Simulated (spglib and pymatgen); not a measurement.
Total pair distribution g(r) of the ideal crystal, all pairs weighted alike, broadened by a Gaussian of σ = 0.08 Å:

```csv
r (Å),g(r)
2.0,0.00
2.1,0.09
2.2,1.35
2.3,4.09
2.4,2.60
2.5,0.35
2.6,0.15
2.7,0.98
2.8,1.40
2.9,0.42
3.0,0.19
3.1,1.32
3.2,2.24
3.3,1.35
3.4,1.92
3.5,1.26
3.6,0.40
3.7,0.83
3.8,1.45
3.9,2.97
4.0,2.17
4.1,0.56
4.2,0.15
4.3,0.29
4.4,0.50
4.5,1.66
4.6,1.96
4.7,0.50
4.8,0.03
4.9,0.00
5.0,0.05
5.1,0.64
5.2,1.67
5.3,0.91
5.4,0.29
5.5,1.04
5.6,1.55
5.7,0.90
5.8,0.90
5.9,1.39
6.0,1.13
```

Problem. To which candidate does the pair distribution belong?
(A) K4Br2O, I4/mmm (No. 139), a = b = 5.1425 Å, c = 16.4995 Å, α = β = γ = 90.00°
(B) FeBiO3, R3m, hexagonal axes (No. 160), a = b = 5.6624 Å, c = 7.2198 Å, α = β = 90.00°, γ = 120.00°
(C) BiBrO, P4/nmm, origin choice 1 (No. 129), a = b = 3.9278 Å, c = 8.3943 Å, α = β = γ = 90.00°
(D) CrBrO, Pmmn, origin choice 1 (No. 59), a = 3.3527 Å, b = 3.9488 Å, c = 8.8693 Å, α = β = γ = 90.00°

Solution. C, BiBrO, P4/nmm, origin choice 1 (No. 129), a = b = 3.9278 Å, c = 8.3943 Å, α = β = γ = 90.00°

Other candidates: K4Br2O, DFT-relaxed, Materials Project mp-28627; FeBiO3, DFT-relaxed, Materials Project mp-22949; CrBrO, DFT-relaxed, Materials Project mp-27842.

Structure: Materials Project mp-23072, relaxed with DFT. By spglib and pymatgen, symprec 0.01 Å.
